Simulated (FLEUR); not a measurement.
# How all numerical settings together moves the magnetism of 1 ML Fe on Cu(111), fcc site, 1 substrate layers, part 2 of 2

Two starts of 1 ML Fe on Cu(111), fcc site, 1 substrate layers are run at each rung of all numerical settings together. Which rung is enough?

FLEUR MaX-R8.1; PBE; all-electron FLAPW film, Dirac cores, scalar-relativistic bands.

So far, largest spin moment in the muffin-tin sphere (μB): step 2 (rung 1 (Kmax 2.34 1/bohr, mesh 6×6×1), start ferro +) 2.26; step 3 (rung 1 (Kmax 2.34 1/bohr, mesh 6×3×1), start antiferro q=(0,1/2,0) +-) 2.33; step 4 (rung 2 (Kmax 2.88 1/bohr, mesh 8×8×1), start ferro +) 2.67; step 5 (rung 2 (Kmax 2.88 1/bohr, mesh 8×4×1), start antiferro q=(0,1/2,0) +-) 2.50; step 6 (rung 3 (Kmax 3.6 1/bohr, mesh 12×12×1), start ferro +) 2.73.

## (7) Rung 3 (Kmax 3.6 1/bohr, mesh 12×6×1), start antiferro q=(0,1/2,0) +-

The k list default-1 (kpts.xml, not shown) is a Γ-centred 12×6×1 mesh.

Input file inp.xml:

```
<?xml version="1.0" encoding="UTF-8" standalone="no"?>
<fleurInput fleurInputVersion="0.39">
   <comment>
      FeCu
   </comment>
   <calculationSetup>
      <cutoffs Kmax="3.6" Gmax="10.8" GmaxXC="10.8" numbands="0"/>
      <scfLoop itmax="120" minDistance="0.00002" maxIterBroyd="15" imix="Anderson" alpha="0.03" precondParam="0.0" spinf="2.0" sdNocoIR="T"/>
      <coreElectrons ctail="T" frcor="F" kcrel="0" coretail_lmax="0"/>
      <xcFunctional name="pbe" relativisticCorrections="F"/>
      <magnetism jspins="2"/>
      <soc l_soc="F" theta="0.0" phi="0.0" spav="F"/>
      <expertModes spex="0" secvar="F"/>
      <geometryOptimization l_f="F" forcealpha="1.0" forcemix="BFGS" epsdisp="0.00001" epsforce="0.00001"/>
      <ldaU l_linMix="F" mixParam="0.05" spinf="1.0"/>
   </calculationSetup>
   <cell>
      <bzIntegration valenceElectrons="54.0" mode="hist" fermiSmearingEnergy="0.00183747">
         <kPointListSelection listName="default-1"/>
         <xi:include xmlns:xi="http://www.w3.org/2001/XInclude" href="kpts.xml"> </xi:include>
      </bzIntegration>
      <xi:include xmlns:xi="http://www.w3.org/2001/XInclude" href="sym.xml"> </xi:include>
      <filmLattice scale="1.0" dVac="9.26" dTilda="11.76">
         <bravaisMatrixFilm>
            <row-1>    4.8305009121673983     0.0000006099657985</row-1>
            <row-2>   -4.8305019686565833     8.3666710998467195</row-2>
         </bravaisMatrixFilm>
         <vacuumEnergyParameters vacuum="1" spinUp="-.25" spinDown="-.25"/>
         <vacuumEnergyParameters vacuum="2" spinUp="-.25" spinDown="-.25"/>
      </filmLattice>
   </cell>
   <atomSpecies>
      <species name="Copper (Cu)" element="Cu" atomicNumber="29">
         <mtSphere radius="2.28" gridPoints="753" logIncrement="0.016"/>
         <atomicCutoffs lmax="8" lnonsphr="6"/>
         <electronConfig flipSpins="F">
            <coreConfig>(1s1/2) (2s1/2) (2p1/2) (2p3/2) (3s1/2) (3p1/2) (3p3/2)</coreConfig>
            <valenceConfig>(4s1/2) (3d3/2) (3d5/2)</valenceConfig>
            <stateOccupation state="(4s1/2)" spinUp="0.500000" spinDown="0.500000"/>
         </electronConfig>
         <energyParameters s="4" p="4" d="3" f="4"/>
      </species>
      <species name="Iron (Fe) 2.801" element="Fe" atomicNumber="26">
         <mtSphere radius="2.28" gridPoints="753" logIncrement="0.016"/>
         <atomicCutoffs lmax="8" lnonsphr="6"/>
         <electronConfig flipSpins="F">
            <coreConfig>(1s1/2) (2s1/2) (2p1/2) (2p3/2)</coreConfig>
            <valenceConfig>(3s1/2) (3p1/2) (3p3/2) (4s1/2) (3d3/2) (3d5/2)</valenceConfig>
            <stateOccupation state="(3d3/2)" spinUp="1.4005" spinDown="0.9995"/>
            <stateOccupation state="(3d5/2)" spinUp="3.0" spinDown="0.6"/>
         </electronConfig>
         <energyParameters s="4" p="4" d="3" f="4"/>
         <lo type="SCLO" l="0" n="3" eDeriv="0"/>
         <lo type="SCLO" l="1" n="3" eDeriv="0"/>
      </species>
      <species name="Iron (Fe) -2.801" element="Fe" atomicNumber="26">
         <mtSphere radius="2.28" gridPoints="753" logIncrement="0.016"/>
         <atomicCutoffs lmax="8" lnonsphr="6"/>
         <electronConfig flipSpins="F">
            <coreConfig>(1s1/2) (2s1/2) (2p1/2) (2p3/2)</coreConfig>
            <valenceConfig>(3s1/2) (3p1/2) (3p3/2) (4s1/2) (3d3/2) (3d5/2)</valenceConfig>
            <stateOccupation state="(3d3/2)" spinUp="0.9995" spinDown="1.4005"/>
            <stateOccupation state="(3d5/2)" spinUp="0.6" spinDown="3.0"/>
         </electronConfig>
         <energyParameters s="4" p="4" d="3" f="4"/>
         <lo type="SCLO" l="0" n="3" eDeriv="0"/>
         <lo type="SCLO" l="1" n="3" eDeriv="0"/>
      </species>
   </atomSpecies>
   <atomGroups>
      <atomGroup species="Copper (Cu)">
         <filmPos label="                   1">.0000000000 .0000000000 -1.9510670396</filmPos>
         <force calculate="T" relaxXYZ="TTT"/>
      </atomGroup>
      <atomGroup species="Copper (Cu)">
         <filmPos label="                   2">.0000000000 1.000/2.000 -1.9510670396</filmPos>
         <force calculate="T" relaxXYZ="TTT"/>
      </atomGroup>
      <atomGroup species="Iron (Fe) 2.801">
         <filmPos label="                   3">-1.000/3.000 1.000/6.000 1.9510670396</filmPos>
         <force calculate="T" relaxXYZ="TTT"/>
      </atomGroup>
      <atomGroup species="Iron (Fe) -2.801">
         <filmPos label="                   4">-1.000/3.000 -1.000/3.000 1.9510670396</filmPos>
         <force calculate="T" relaxXYZ="TTT"/>
      </atomGroup>
   </atomGroups>
   <output dos="F" band="F" slice="F">
      <bandDOS minEnergy="-.5*Htr" maxEnergy="0.5*Htr" sigma="0.015" storeEVData="T"/>
      <plotting iplot="0" polar="F">
         <plot TwoD="T" vec1="  1.0  0.0  0.0" vec2="  0.0  1.0  0.0" vec3="  0.0  0.0  1.0" zero="  0.0  0.0 -0.5" file="plot"/>
      </plotting>
      <moessbauerParams electricFieldGradient="F" isomerShift="F" coreHyperfine="F" valenceHyperfine="F"/>
   </output>
</fleurInput>
```

Input file crystal.txt:

```
FeCu
&input film=T cartesian=F /
2.55619100000  0.00000032278  0.00000000000
-2.55619155907  4.42745167722  0.00000000000
0.00000000000  0.00000000000  1.00000000000
1.8897261246
1.0 1.0 1.0

4
29 0.00000000000  0.00000000000  -1.95106703958
29 0.00000000000  0.50000000000  -1.95106703958
26 0.66666650000  0.16666650000  1.95106703958 : 2.801
26 0.66666650000  0.66666650000  1.95106703958 : -2.801

&kpt div1=12 div2=6 div3=1 gamma=T /
```

On the command line:

```console
$ OMP_NUM_THREADS=1 inpgen -f crystal.txt > inpgen.log  # inp.xml is then edited as shown
$ OMP_NUM_THREADS=1 mpirun -n 4 fleur_MPI > fleur.log
```

The job ended after 3 min (4 MPI ranks of Intel Xeon Platinum 8488C (Sapphire Rapids), shared host; peak memory 1.1 GiB; 12 min of CPU time).

Numbers from this step:

| Item | Value |
| --- | --- |
| free energy | -159337.8512 eV |
| program's band gap on this mesh (in a metal only a level spacing) | 0.02242 eV |
| magnetization | 0 μB |
| final state | antiferromagnetic |
| largest moment | 2.558 μB |

This start lies +120.5 meV a seeded atom from the first, a change of -31.5 meV since rung 2; its largest moment is 2.56 μB.

## (8) Rung 4 (Kmax 4.14 1/bohr, mesh 16×16×1), start ferro +

The k list default-1 (kpts.xml, not shown) is a Γ-centred 16×16×1 mesh.

inp.xml, as its differences from that of step 7:

```diff
@@ -6,3 +6,3 @@
    <calculationSetup>
-      <cutoffs Kmax="3.6" Gmax="10.8" GmaxXC="10.8" numbands="0"/>
+      <cutoffs Kmax="4.14" Gmax="12.4" GmaxXC="12.4" numbands="0"/>
       <scfLoop itmax="120" minDistance="0.00002" maxIterBroyd="15" imix="Anderson" alpha="0.03" precondParam="0.0" spinf="2.0" sdNocoIR="T"/>
@@ -17,3 +17,3 @@
    <cell>
-      <bzIntegration valenceElectrons="54.0" mode="hist" fermiSmearingEnergy="0.00183747">
+      <bzIntegration valenceElectrons="27.0" mode="hist" fermiSmearingEnergy="0.00183747">
          <kPointListSelection listName="default-1"/>
@@ -24,4 +24,4 @@
          <bravaisMatrixFilm>
-            <row-1>    4.8305009121673983     0.0000006099657985</row-1>
-            <row-2>   -4.8305019686565833     8.3666710998467195</row-2>
+            <row-1>    4.8305005380205230     0.0000005592455493</row-1>
+            <row-2>   -2.4152507533376184     4.1833358992959262</row-2>
          </bravaisMatrixFilm>
@@ -34,3 +34,3 @@
          <mtSphere radius="2.28" gridPoints="753" logIncrement="0.016"/>
-         <atomicCutoffs lmax="8" lnonsphr="6"/>
+         <atomicCutoffs lmax="10" lnonsphr="8"/>
          <electronConfig flipSpins="F">
@@ -44,3 +44,3 @@
          <mtSphere radius="2.28" gridPoints="753" logIncrement="0.016"/>
-         <atomicCutoffs lmax="8" lnonsphr="6"/>
+         <atomicCutoffs lmax="10" lnonsphr="8"/>
          <electronConfig flipSpins="F">
@@ -50,15 +50,2 @@
             <stateOccupation state="(3d5/2)" spinUp="3.0" spinDown="0.6"/>
-         </electronConfig>
-         <energyParameters s="4" p="4" d="3" f="4"/>
-         <lo type="SCLO" l="0" n="3" eDeriv="0"/>
-         <lo type="SCLO" l="1" n="3" eDeriv="0"/>
-      </species>
-      <species name="Iron (Fe) -2.801" element="Fe" atomicNumber="26">
-         <mtSphere radius="2.28" gridPoints="753" logIncrement="0.016"/>
-         <atomicCutoffs lmax="8" lnonsphr="6"/>
-         <electronConfig flipSpins="F">
-            <coreConfig>(1s1/2) (2s1/2) (2p1/2) (2p3/2)</coreConfig>
-            <valenceConfig>(3s1/2) (3p1/2) (3p3/2) (4s1/2) (3d3/2) (3d5/2)</valenceConfig>
-            <stateOccupation state="(3d3/2)" spinUp="0.9995" spinDown="1.4005"/>
-            <stateOccupation state="(3d5/2)" spinUp="0.6" spinDown="3.0"/>
          </electronConfig>
@@ -74,12 +61,4 @@
       </atomGroup>
-      <atomGroup species="Copper (Cu)">
-         <filmPos label="                   2">.0000000000 1.000/2.000 -1.9510670396</filmPos>
-         <force calculate="T" relaxXYZ="TTT"/>
-      </atomGroup>
       <atomGroup species="Iron (Fe) 2.801">
-         <filmPos label="                   3">-1.000/3.000 1.000/6.000 1.9510670396</filmPos>
-         <force calculate="T" relaxXYZ="TTT"/>
-      </atomGroup>
-      <atomGroup species="Iron (Fe) -2.801">
-         <filmPos label="                   4">-1.000/3.000 -1.000/3.000 1.9510670396</filmPos>
+         <filmPos label="                   2">-1.000/3.000 1.000/3.000 1.9510670396</filmPos>
          <force calculate="T" relaxXYZ="TTT"/>
```

Input file crystal.txt:

```
FeCu
&input film=T cartesian=F /
2.55619080201  0.00000029594  0.00000000000
-1.27809565730  2.21372602349  0.00000000000
0.00000000000  0.00000000000  1.00000000000
1.8897261246
1.0 1.0 1.0

2
29 0.00000000000  0.00000000000  -1.95106703958
26 0.66666666667  0.33333333333  1.95106703958 : 2.801

&kpt div1=16 div2=16 div3=1 gamma=T /
```

The job ended after 58 s (4 MPI ranks; peak memory 0.37 GiB).

Numbers from this step:

| Quantity | Value |
| --- | --- |
| free energy | -79669.1762 eV |
| program's band gap on this mesh (in a metal only a level spacing) | 0.01034 eV |
| magnetization | 2.892 μB |
| final state | ferromagnetic |
| largest moment | 2.781 μB |

The largest moment moves by +0.05 μB from rung 3, at 1.9 times its CPU time.

## (9) Rung 4 (Kmax 4.14 1/bohr, mesh 16×8×1), start antiferro q=(0,1/2,0) +-

The k list default-1 (kpts.xml, not shown) is a Γ-centred 16×8×1 mesh.

inp.xml, as its differences from that of step 8:

```diff
@@ -17,3 +17,3 @@
    <cell>
-      <bzIntegration valenceElectrons="27.0" mode="hist" fermiSmearingEnergy="0.00183747">
+      <bzIntegration valenceElectrons="54.0" mode="hist" fermiSmearingEnergy="0.00183747">
          <kPointListSelection listName="default-1"/>
@@ -24,4 +24,4 @@
          <bravaisMatrixFilm>
-            <row-1>    4.8305005380205230     0.0000005592455493</row-1>
-            <row-2>   -2.4152507533376184     4.1833358992959262</row-2>
+            <row-1>    4.8305009121673983     0.0000006099657985</row-1>
+            <row-2>   -4.8305019686565833     8.3666710998467195</row-2>
          </bravaisMatrixFilm>
@@ -55,2 +55,15 @@
       </species>
+      <species name="Iron (Fe) -2.801" element="Fe" atomicNumber="26">
+         <mtSphere radius="2.28" gridPoints="753" logIncrement="0.016"/>
+         <atomicCutoffs lmax="10" lnonsphr="8"/>
+         <electronConfig flipSpins="F">
+            <coreConfig>(1s1/2) (2s1/2) (2p1/2) (2p3/2)</coreConfig>
+            <valenceConfig>(3s1/2) (3p1/2) (3p3/2) (4s1/2) (3d3/2) (3d5/2)</valenceConfig>
+            <stateOccupation state="(3d3/2)" spinUp="0.9995" spinDown="1.4005"/>
+            <stateOccupation state="(3d5/2)" spinUp="0.6" spinDown="3.0"/>
+         </electronConfig>
+         <energyParameters s="4" p="4" d="3" f="4"/>
+         <lo type="SCLO" l="0" n="3" eDeriv="0"/>
+         <lo type="SCLO" l="1" n="3" eDeriv="0"/>
+      </species>
    </atomSpecies>
@@ -61,4 +74,12 @@
       </atomGroup>
+      <atomGroup species="Copper (Cu)">
+         <filmPos label="                   2">.0000000000 1.000/2.000 -1.9510670396</filmPos>
+         <force calculate="T" relaxXYZ="TTT"/>
+      </atomGroup>
       <atomGroup species="Iron (Fe) 2.801">
-         <filmPos label="                   2">-1.000/3.000 1.000/3.000 1.9510670396</filmPos>
+         <filmPos label="                   3">-1.000/3.000 1.000/6.000 1.9510670396</filmPos>
+         <force calculate="T" relaxXYZ="TTT"/>
+      </atomGroup>
+      <atomGroup species="Iron (Fe) -2.801">
+         <filmPos label="                   4">-1.000/3.000 -1.000/3.000 1.9510670396</filmPos>
          <force calculate="T" relaxXYZ="TTT"/>
```

Input file crystal.txt:

```
FeCu
&input film=T cartesian=F /
2.55619100000  0.00000032278  0.00000000000
-2.55619155907  4.42745167722  0.00000000000
0.00000000000  0.00000000000  1.00000000000
1.8897261246
1.0 1.0 1.0

4
29 0.00000000000  0.00000000000  -1.95106703958
29 0.00000000000  0.50000000000  -1.95106703958
26 0.66666650000  0.16666650000  1.95106703958 : 2.801
26 0.66666650000  0.66666650000  1.95106703958 : -2.801

&kpt div1=16 div2=8 div3=1 gamma=T /
```

The job ended after 13 min (4 MPI ranks; peak memory 1.5 GiB).

Read from the output:

```
free energy                                                       : -159338.1326 eV
program's band gap on this mesh (in a metal only a level spacing) : 0.002127 eV
magnetization                                                     : 0 μB
final state                                                       : antiferromagnetic
largest moment                                                    : 2.567 μB
```

This start lies +109.9 meV a seeded atom from the first, a change of -10.6 meV since rung 3; its largest moment is 2.57 μB.

## (10) The rungs together

Ladder, by row:

```csv
rung,Kmax (1/bohr),mesh,"lmax, lnonsphr",state from the first start,state from the second start,second less first (meV a seeded atom),"moment, first (μB)","moment, second (μB)","CPU time (s), all starts"
1,2.34,6x6x1,"6, 4",ferromagnetic,antiferromagnetic,-56.2,2.264,2.326,226.3
2,2.88,8x8x1,"6, 6",ferromagnetic,antiferromagnetic,152.1,2.668,2.504,349.9
3,3.6,12x12x1,"8, 6",ferromagnetic,antiferromagnetic,120.5,2.727,2.558,838.5
4,4.14,16x16x1,"10, 8",ferromagnetic,antiferromagnetic,109.9,2.781,2.567,3344
```

## (11) Summary of results

| Property | Result |
| --- | --- |
| range of the moment in the table, first start | 2.26 to 2.78 μB |
| range of CPU time | 3.8 min to 56 min |
| range of the energy difference | -56.2 to 152 meV a seeded atom |

**Reading.** Only the last rung can serve as the reference, and the rung before it is still 11 meV away, so convergence is not shown. The sign of the difference changes along the ladder, so the order that comes out lowest hangs on the rung. Differences are of free energies, so a wide smearing enters them. With one substrate layer the cell is a free-standing, unrelaxed film and no surface; fcc and hcp sites are then the same.

[Logs and program files are shortened in this print: banners, set-up blocks, solver, clock and traceback lines can be left out without a mark of their own.]

[Logs are printed without paths, hosts, clocks, repeated set-up lines and the standing remarks that a program may print on its own settings, such as how far it seeks lower states.]

[Hosts, paths, dates, database ids (printed as entryN), source tags and the programs' standing remarks are cut or masked in the printed files.]

[Where a cell is said to come from a database of computed structures, the database is the Materials Project.]
